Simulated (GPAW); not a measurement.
# S/Pt(111): work function by functional and basis, part 2 of 2

How far do functional and basis move the work function of S/Pt(111)?

GPAW 26.7.0; GPAW, PAW setups; slab in vacuum, relaxation (the session's first sound run).

So far, upper work function (eV): step 2 (relaxation, PBE, GPAW) 4.62; step 4 (self-consistent run: xc = "vdW-DF2", GPAW, PAW setups, GPAW) 5.00; step 5 (self-consistent run: xc = "LDA") 4.87; step 6 (self-consistent run: xc = "revPBE") 4.52; step 7 (OptPBE vdW: xc = "optPBE-vdW", GPAW, PAW setups, GPAW) 4.86.

**8. Self-consistent run: xc = "RPBE"**

The same geometry under RPBE, to see how far the functional moves the levels against the vacuum.

Input file run.py:

```python
import json
import numpy as np
from ase import Atoms
from gpaw import GPAW, PW

slab = Atoms(
    ['Pt', 'Pt', 'Pt', 'Pt', 'S'],
    positions=[
        [0.00000, 0.00000, 9.00000],
        [1.38593, 0.80017, 11.26321],
        [2.77186, 1.60033, 13.59306],
        [-0.00000, 0.00000, 15.97621],
        [2.77186, 1.60033, 17.91556]],
    cell=[[2.77186, 0.0, 0.0], [1.38593, 2.4005, 0.0], [0.0, 0.0, 26.74983]],
    pbc=[True, True, False])

slab.calc = GPAW(mode=PW(400), xc='RPBE', kpts={'size': (13, 13, 1), 'gamma': True},
                 occupations={'name': 'fermi-dirac', 'width': 0.1}, nbands='160%',
                 convergence={'density': 1e-05}, maxiter=200,
                 poissonsolver={'dipolelayer': 'xy'},
                 symmetry={'tolerance': 1e-3}, txt='slab.txt')
result = {}
energy = slab.get_potential_energy()
fermi = slab.calc.get_fermi_level()
v = slab.calc.get_electrostatic_potential().mean((0, 1)) - fermi
n = slab.calc.get_pseudo_density().mean((0, 1))
L = slab.cell[2, 2]
z = np.arange(len(v)) * L / len(v)
low, high = slab.positions[:, 2].min(), slab.positions[:, 2].max()
below, above = np.interp([low - 6.8, high + 6.8], z, v)
slopes = [np.interp(x, z, np.gradient(v, z)) for x in (low - 6.8, high + 6.8)]
eps = np.array([[slab.calc.get_eigenvalues(k, s) for k in range(len(slab.calc.get_ibz_k_points()))]
                for s in range(slab.calc.get_number_of_spins())]) - fermi
top, bottom = eps[eps < 0].max(), eps[eps > 0].min()
dipole = slab.get_dipole_moment()[2]
print(f'energy {energy:.4f} eV, Fermi level {fermi:.4f} eV, dipole {dipole:.5f} e A')
print(f'potential 6.8 A off the faces, from the Fermi level: lower {below:.4f} eV, upper {above:.4f} eV')
print(f'slope of the potential there: lower {slopes[0]:.5f}, upper {slopes[1]:.5f} eV/A')
print(f'nearest levels on the mesh: {top:.4f} and {bottom:.4f} eV')
print('magnetic moment', round(slab.get_magnetic_moment(), 3))
result.update(energy=energy, fermi=fermi, dipole=dipole, below=below, above=above, slopes=slopes, edges=[top, bottom],
              z=z.tolist(), v=v.tolist(), n=n.tolist(), positions=slab.positions.tolist(),
              forces=slab.get_forces(apply_constraint=False).tolist(), moments=slab.get_magnetic_moments().tolist())
json.dump(result, open('result.json', 'w'))
```

Started as:

```bash
OMP_NUM_THREADS=1 OPENBLAS_NUM_THREADS=1 python run.py
```

Log:

```text
energy -25.1912 eV, Fermi level 2.0379 eV, dipole 0.03650 e A
potential 6.8 A off the faces, from the Fermi level: lower 5.5142 eV, upper 4.5233 eV
slope of the potential there: lower -0.00008, upper -0.00006 eV/A
nearest levels on the mesh: -0.0283 and 0.0057 eV
magnetic moment 0.0
```

Run time: 2.6 min. Hardware: 1 thread of Arm Neoverse V1, shared host; peak memory 0.24 GiB.

This step gave:

* dipole along the normal: 0.03650 e·Å
* levels nearest the Fermi level on the mesh: -0.02832, 0.005731 eV from the Fermi level
* upper work function: 4.523 eV
* lower work function: 5.514 eV

The upper face's work function is 4.523 eV, against 4.624 eV in the first plane-wave PBE run at this geometry.

**9. Real-space grid: mode = "fd"**

A real-space grid is a second complete basis, so it checks the plane-wave result.

run.py: that of step 8 with these lines changed.

```diff
@@ -3,3 +3,3 @@
 from ase import Atoms
-from gpaw import GPAW, PW
+from gpaw import GPAW
 
@@ -16,3 +16,3 @@
 
-slab.calc = GPAW(mode=PW(400), xc='RPBE', kpts={'size': (13, 13, 1), 'gamma': True},
+slab.calc = GPAW(mode='fd', h=0.18, xc='PBE', kpts={'size': (13, 13, 1), 'gamma': True},
                  occupations={'name': 'fermi-dirac', 'width': 0.1}, nbands='160%',
```

Log:

```text
energy -28.3742 eV, Fermi level -5.1495 eV, dipole 0.03875 e A
potential 6.8 A off the faces, from the Fermi level: lower 5.6758 eV, upper 4.6233 eV
slope of the potential there: lower 0.00000, upper -0.00000 eV/A
nearest levels on the mesh: -0.0277 and 0.0074 eV
magnetic moment 0.0
```

Elapsed: 11 min, on 1 thread; peak memory 0.73 GiB.

Numbers from this step:

```yaml
dipole_along_the_normal: 0.03875 e·Å
levels_nearest_the_fermi_level_on_the_mesh: -0.02768, 0.007409 eV from the Fermi level
upper_work_function: 4.623 eV
lower_work_function: 5.676 eV
```

The upper face's work function is 4.623 eV, against 4.624 eV in the first plane-wave PBE run at this geometry.

**10. Atomic orbitals: mode = "lcao"**

Atom-centred orbitals end a few angstrom from the surface, which tests how much the density's tail matters.

run.py: that of step 9 with these lines changed.

```diff
@@ -16,4 +16,4 @@
 
-slab.calc = GPAW(mode='fd', h=0.18, xc='PBE', kpts={'size': (13, 13, 1), 'gamma': True},
-                 occupations={'name': 'fermi-dirac', 'width': 0.1}, nbands='160%',
+slab.calc = GPAW(mode='lcao', basis='dzp', h=0.18, xc='PBE', kpts={'size': (13, 13, 1), 'gamma': True},
+                 occupations={'name': 'fermi-dirac', 'width': 0.1}, nbands='120%',
                  convergence={'density': 1e-05}, maxiter=200,
```

Log:

```text
energy -25.7246 eV, Fermi level -5.2029 eV, dipole 0.04076 e A
potential 6.8 A off the faces, from the Fermi level: lower 5.7564 eV, upper 4.6493 eV
slope of the potential there: lower -0.00000, upper -0.00000 eV/A
nearest levels on the mesh: -0.0269 and 0.0092 eV
magnetic moment 0.0
```

It took 15 min on 1 thread; peak memory 0.33 GiB.

Numbers from this step:

```
dipole along the normal                    : 0.04076 e·Å
levels nearest the Fermi level on the mesh : -0.02693, 0.009155 eV from the Fermi level
upper work function                        : 4.649 eV
lower work function                        : 5.756 eV
```

The upper face's work function is 4.649 eV, against 4.624 eV in the first plane-wave PBE run at this geometry.

**11. Cost and result by level**

Times are for 1 thread of Arm Neoverse V1, shared host. The series side by side:

| no. | run | upper work function (eV) | lower work function (eV) | time | memory (GiB) |
| --- | --- | --- | --- | --- | --- |
| 1 | pw | 4.624 | 5.677 | 4.2 min | 0.24 |
| 2 | vdW DF2 | 5.001 | 5.922 | 10 min | 0.37 |
| 3 | LDA | 4.874 | 6.062 | 3.8 min | 0.24 |
| 4 | revPBE | 4.524 | 5.534 | 2.7 min | 0.24 |
| 5 | optPBE vdW | 4.862 | 5.823 | 2.8 min | 0.37 |
| 6 | RPBE | 4.523 | 5.514 | 2.6 min | 0.24 |
| 7 | fd | 4.623 | 5.676 | 11 min | 0.73 |
| 8 | lcao | 4.649 | 5.756 | 15 min | 0.33 |

**12. Side by side**

Results and costs are gathered.

This step: comparison of work functions, dipole and cost (GPAW 26.7.0).

Ladder, by row:

| step | code | work function, upper (eV) | work function, lower (eV) | dipole (e Å) | wall time (s) | peak memory (GiB) | threads |
| --- | --- | --- | --- | --- | --- | --- | --- |
| pw | GPAW | 4.624 | 5.677 | 0.03877 | 249.1 | 0.24 | 1 |
| vdW-DF2 | GPAW | 5.001 | 5.922 | 0.03395 | 620.7 | 0.37 | 1 |
| LDA | GPAW | 4.874 | 6.062 | 0.04372 | 226.4 | 0.24 | 1 |
| revPBE | GPAW | 4.524 | 5.534 | 0.03721 | 160.2 | 0.24 | 1 |
| optPBE-vdW | GPAW | 4.862 | 5.823 | 0.03539 | 167.4 | 0.37 | 1 |
| RPBE | GPAW | 4.523 | 5.514 | 0.0365 | 155.4 | 0.24 | 1 |
| fd | GPAW | 4.623 | 5.676 | 0.03875 | 652.3 | 0.73 | 1 |
| lcao | GPAW | 4.649 | 5.756 | 0.04076 | 870 | 0.33 | 1 |

**13. Summary of results**

```
work function, upper and lower face : 4.624 and 5.677 eV
dipole along the normal             : 0.0388 e Å
```

With plane waves and PBE the work function is 4.62 eV on the upper face and 5.68 eV on the lower. The two faces differ by 1.1 eV, the step that the slab's dipole makes (e p/(ε0 A) gives 1.1 eV), so the dipole layer is needed. Over the sound runs of the table the upper face's work function spans 4.523 (RPBE) to 5.001 eV (vdW-DF2). The cell of 6.65 Å² holds one S, started on one chosen site; other sites and coverages weren't tried. The in-plane lattice was kept as typed, which isn't the functional's own and leaves some strain; spin-orbit coupling and temperature are left out.

[Logs are printed without paths, hosts, clocks, repeated set-up lines and the standing remarks that a program may print on its own settings, such as how far it seeks lower states.]

[Hosts, paths, dates, database ids (printed as entryN), source tags and the programs' standing remarks are cut or masked in the printed files.]
